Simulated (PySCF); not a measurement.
BHN, SMILES [B]=N (connectivity only; charge and spin as stated), charge +1, multiplicity 1.

The structure is a stationary point at r2SCAN-D4/def2-TZVPD. The multiplicity is an assumed one; other spin states were not compared. The isomer is the one that the SMILES or the coordinates give; other isomers of the formula were not compared.

The numbers are results of r2SCAN/def2-TZVPD (PySCF), not measurements.

The molecule is in vacuum.

Question: Estimate the frontier levels, gap, dipole moment and polarisability. (An estimate is asked for; the answer gives what the named calculation found.)

Answer: 
```json
{
  "highest_occupied_level": "-16.09 eV",
  "lowest_empty_level": "-14.92 eV",
  "orbital_gap": "1.17 eV",
  "dipole_moment_about_the_centre_of_nuclear_charge": "3.46 D",
  "mean_static_polarisability": "23.5 bohr³ (3.49 Å³)",
  "polarisability_principal_values": "19.7, 25.5, 25.5 bohr³"
}
```
